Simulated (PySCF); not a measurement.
Gas-phase reaction: 2 CHCl2 + C2H4 = 2 CHCl + 2 CH2Cl

Method: PySCF energies plus ideal-gas RRHO corrections (1 bar). † marks an energy on the PBE0/def2-TZVP geometry and frequencies; other levels use their own. CCSD(T) freezes the core. 6-31G* has spherical d functions here. Open shells (unrestricted): CHCl2 (multiplicity 2), CH2Cl (multiplicity 2); the rest are closed-shell singlets. B3LYP is the form with VWN-RPA correlation. CHCl2, CH2Cl: computed as isolated molecules; such fragments, hydroxides, amides, oligomers or adducts are transient or little studied in the gas. CCSD(T) isn't extrapolated to the basis-set limit; its ΔH°(298 K) is 648.7 kJ in def2-SVP and 625.3 kJ in def2-TZVPP. The harmonic model lacks anharmonicity and excited electronic states, which grow with temperature; levels with a mode under 35 cm⁻¹ are left out. Warning, large T1 diagnostic: CHCl (CCSD(T)/def2-SVP†, CCSD(T)/def2-TZVPP†). Warning, point group unlike the PBE0 one: CH2Cl (B3LYP/6-31G*, HF/6-31G*).

ΔH° and ΔS° at 298 K: B3LYP/6-31G* 650 kJ, 201 J/K; BLYP/def2-TZVP† 612 kJ, 180 J/K; CCSD(T)/def2-SVP† 649 kJ, 180 J/K; CCSD(T)/def2-TZVPP† 625 kJ, 180 J/K; HF/6-31G* 576 kJ, 187 J/K.

Q: With the heat capacities included, give log10 K (1 bar) at 500, 1200, 1800, 2000, 2500 K from B3LYP/6-31G*, BLYP/def2-TZVP†, CCSD(T)/def2-SVP†, CCSD(T)/def2-TZVPP†, HF/6-31G*.

A: 
```
T (K)  B3LYP/6-31G*  BLYP/def2-TZVP†  CCSD(T)/def2-SVP†  CCSD(T)/def2-TZVPP†  HF/6-31G*
-----  ------------  ---------------  -----------------  -------------------  ---------
500           -57.3            -54.4              -58.3                -55.9      -50.3
1200          -17.6            -17.1              -18.7                -17.6      -15.0
1800           -8.2             -8.2               -9.3                 -8.6       -6.7
2000           -6.3             -6.5               -7.5                 -6.8       -5.0
2500           -3.0             -3.4               -4.1                 -3.7       -2.1
```
